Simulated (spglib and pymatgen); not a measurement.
Space group P2₁/m (No. 11); a = 5.3173 Å, b = 7.4909 Å, c = 8.2287 Å, α = 90.00°, β = 92.43°, γ = 90.00°

```tsv
atom	site	symmetry	x	y	z
Gd	2e	m	0.0336	0.2500	0.4349
Ta	2a	-1	0.0000	0.0000	0.0000
Ta	4f	1	0.4728	0.0074	0.6985
O	2e	m	0.0955	0.2500	0.9803
O	4f	1	0.8503	0.0616	0.2148
O	4f	1	0.2613	0.5408	0.4668
O	2e	m	0.3415	0.2500	0.6567
O	4f	1	0.3230	0.5539	0.1198
O	2e	m	0.4299	0.2500	0.3124
```

Q: How many optical modes are there at Γ, of which symmetry, and which show in IR and Raman spectra?

A: Point group 2/m, 26 atoms in the primitive cell, 78 modes. Γ = 20Ag + 16Bg + 19Au + 23Bu. Acoustic: Au + 2Bu. IR active: 18Au + 21Bu. Raman active: 20Ag + 16Bg. Silent: none. (Labels as in phonopy's character tables, standard setting.)

The structure is the DFT-relaxed one (GGA, GGA+U or r2SCAN) of Materials Project entry mp-770998. Analysis: spglib and pymatgen, 0.01 Å.
